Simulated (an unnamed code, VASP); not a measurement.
# Cross-check of MgO between VASP and the unnamed code, part 2 of 2

Wanted: the spread between two codes on one cell, functional and k mesh.

VASP 6.6.1 and the unnamed code.

So far: The structure; the unnamed code: zone-centre phonons, PBEsol with D3(BJ); VASP: zone-centre phonons, PBEsol with D3(BJ); Comparison.

## Step 5: Further runs

An all-electron run, which needs no data sets, serves as referee.

```tsv
run	difference in mode 4 to 6 (%)
as above	-0.64
The unnamed code's all-electron LAPW method	-0.94
```

The further unnamed-code run took 11 s on 4 threads of Arm Neoverse V2, shared host.

## Step 6: unnamed code: zone-centre phonons, r2SCAN

Second derivatives magnify differences that forces hide, and they need a tight electronic threshold. The cell compared in this pair holds 18.45 Å³, against 18.15 Å³ for the pair before.

The input, input.yaml:

```yaml
crystal:
  lattice:
    - [0.0, 2.0974044069, 2.0974044069]
    - [2.0974044069, 0.0, 2.0974044069]
    - [2.0974044069, 2.0974044069, 0.0]
  atoms:
    - { symbol: Mg, position: [0.0, 0.0, 0.0] }
    - { symbol: O, position: [0.5, 0.5, 0.5] }
hamiltonian:
  xc: r2scan
  pseudopotentials: { kind: paw }
kpoints:
  mp_grid: { grid: [12, 12, 12] }
scf:
  occupations: { method: gaussian, width: 0.03 }
phonons:
  method: dfpt
  qpoints: [[0, 0, 0]]
```

The run is started by

```console
> dft run input.yaml --threads 4 --pin off --max-ram 9216MiB --backend cpu --events-out ev --progress --plain --runs-dir out
```

Numbers of over 12 decimals in the logs are rounded to 6 here.

The program printed:

```text
[...]
Crystal: 2 atoms, lattice volume = 18.453 Å³
Basis set: ecut = 500 eV, 459 PW (Γ), exchange–correlation on 216×216×216 points (729 copies of the dense FFT grid, shifted against one another)
Bands: 12, of which v1, the nominal top of the filled ones, is band 8 counted from 1 (7 counted from 0)
Symmetry: 48 space group operations
k-points: 163 of 1728 (irreducible under 8 space group operations, time reversal used)
[...]
k-point 2: bands = [... 4 lower, -10.1018, 6.3851, 7.6872, 7.6872, 15.0375, 22.4540, 25.3907, 25.3907]
  k-point 162: bands = [... 4 lower, -8.7986, 4.8865, 4.8865, 6.0761, 20.6613, 20.6613, 21.4303, 24.7348]
[...]
ASR residual: 8.152e-5 → 0.000e0 eV/Å²; symmetrization residual: 2.614e-6 eV/Å²
  ASR residual per site (eV/Å²): 8.15e-5 4.07e-6
  Γ frequencies (cm⁻¹): 0.00 0.00 0.00 405.15 405.15 405.15
[...]
--- Phonons (arbitrary-q DFPT): 1 explicit q-point ---
[...]
[key lines of the parts left out:]
SCF converged after 8 iterations
Free energy (F): -2498.334598 eV
Fermi energy:    10.747538 eV
```

Wall time 9 s (4 threads of Arm Neoverse V2, shared host); peak memory 2.3 GiB.

## Step 7: VASP: zone-centre phonons, r2SCAN

The same cell, functional, mesh and smearing now go to VASP, with its own data sets and cutoff.

The input, INCAR:

```
SYSTEM = MgO
PREC = Accurate
ENCUT = 520
EDIFF = 1E-08
NELM = 100
ISMEAR = 0
SIGMA = 0.03
LREAL = .FALSE.
ALGO = Normal
METAGGA = R2SCAN
LASPH = .TRUE.
NBANDS = 10
LORBIT = 11
LWAVE = .FALSE.
LCHARG = .FALSE.
KPAR = 4
IBRION = 6
NFREE = 2
POTIM = 0.015
NSW = 1
ISIF = 2
```

The input, POSCAR:

```
MgO
1.0
    0.0000000000      2.0974044069      2.0974044069
    2.0974044069      0.0000000000      2.0974044069
    2.0974044069      2.0974044069      0.0000000000
Mg O
1 1
Direct
    0.0000000000      0.0000000000      0.0000000000
    0.5000000000      0.5000000000      0.5000000000
```

The input, KPOINTS:

```
Automatic mesh
0
Gamma
12 12 12
0 0 0
```

The projector-augmented-wave data sets are Mg and O (PBE family, release 64).

The run is started by

```console
> mpirun -np 4 vasp_std
```

The program printed:

```text
[banner, memory and clock lines left out]
running    4 mpi-ranks, on    1 nodes
[...]
[... a notice as in an earlier step ...]

 LDA part: xc-table for (None), standard interpolation
 POSCAR, INCAR and KPOINTS ok, starting setup
[...]
entering main loop
       N       E                     dE             d eps       ncg     rms          rms(c)
DAV:   1     0.694226177379E+01    0.69423E+01   -0.49787E+03  1672   0.744E+02
DAV:   2    -0.193005714585E+02   -0.26243E+02   -0.25370E+02  1648   0.144E+02
DAV:   3    -0.198377667488E+02   -0.53720E+00   -0.53681E+00  1668   0.183E+01
DAV:   4    -0.198392601914E+02   -0.14934E-02   -0.14934E-02  1626   0.107E+00
[...]
DAV:  15    -0.161613674336E+02    0.62167E-07   -0.53798E-10   784   0.160E-04    0.205E-05
DAV:  16    -0.161613674136E+02    0.20011E-07   -0.59278E-11   776   0.750E-05    0.672E-06
DAV:  17    -0.161613674100E+02    0.35168E-08   -0.30451E-12   750   0.120E-05
   1 F= -.16161367E+02 E0= -.16161367E+02  d E =-.109053E-15
[... from here on, the cycles between the ionic steps are left out ...]
   2 F= -.16160749E+02 E0= -.16160749E+02  d E =-.623887E-16
   3 F= -.16160749E+02 E0= -.16160749E+02  d E =-.623836E-16
   4 F= -.16160714E+02 E0= -.16160714E+02  d E =-.647561E-16
   5 F= -.16160714E+02 E0= -.16160714E+02  d E =-.646372E-16
 Finite differences progress:
  Degree of freedom:   2/  2
  Displacement:        2/  2
  Total:               4/  4
```

From OUTCAR (step 7):

```text
  Total        0.0103400      0.0004879      0.0004879      0.0000000     -0.0000000      0.0000000
  in kB        0.8977459      0.0423621      0.0423621      0.0000000     -0.0000000      0.0000000
  external PRESSURE =       0.3274900 kB  Pullay stress =       0.0000000 kB

 POSITION                                       TOTAL-FORCE (eV/Angst)
 -----------------------------------------------------------------------------------
      0.00000      0.00000      0.00000        -0.089285      0.000000      0.000000
      2.08240      2.09740      2.09740         0.089285      0.000000      0.000000
 -----------------------------------------------------------------------------------
    total drift:                               -0.004100     -0.000001     -0.000001

  FREE ENERGIE OF THE ION-ELECTRON SYSTEM (eV)
  ---------------------------------------------------
  free  energy   TOTEN  =       -16.1607144360 eV

  energy  without entropy=      -16.1607144360  energy(sigma->0) =      -16.16071444

[... 1 part as in an earlier step ...]

[... 2 further parts left out ...]
[key lines of the parts left out:]
E-fermi :   3.0219
```

## Step 8: Differences

What differs besides the data sets and the points named for the pairs above, as far as they apply: VASP keeps PBE cores, the unnamed code makes them for the functional; the cutoff is 500 eV in the unnamed code and 520 eV in VASP. Total energies have different zeros and are not compared.

The two programs side by side:

```tsv
quantity	unnamed code	VASP	difference
mode 4 to 6 (cm⁻¹)	405.1	407.6	-0.60 %
```

## Step 9: Results

```yaml
difference_in_mode_4_to_6_zone_centre_phonons_pbesol_with_d3_bj: -0.64 %
difference_in_mode_4_to_6_zone_centre_phonons_r2scan: -0.60 %
```

The difference in mode 4 to 6 is -0.64 % (zone-centre phonons, PBEsol with D3(BJ)), within the 3 % picked in this series as the mark of a large difference. For zone-centre phonons, PBEsol with D3(BJ): no further run halves the difference in mode 4 to 6; only the unnamed code's side was varied. The all-electron run, which needs no data set, lies 0.94 % from VASP and 0.30 % from the unnamed code's PAW result, so it sides with the unnamed code. How closely two codes agree says nothing of how well the functional describes the real material.

[Lines on the potential files, build, host, timing and source positions are cut from VASP's logs without a mark.]

[Logs are printed without paths, hosts, clocks, repeated set-up lines and the standing remarks that a program may print on its own settings, such as how far it seeks lower states.]

[Hosts, paths, dates, database ids (printed as entryN), source tags and the programs' standing remarks are cut or masked in the printed files.]
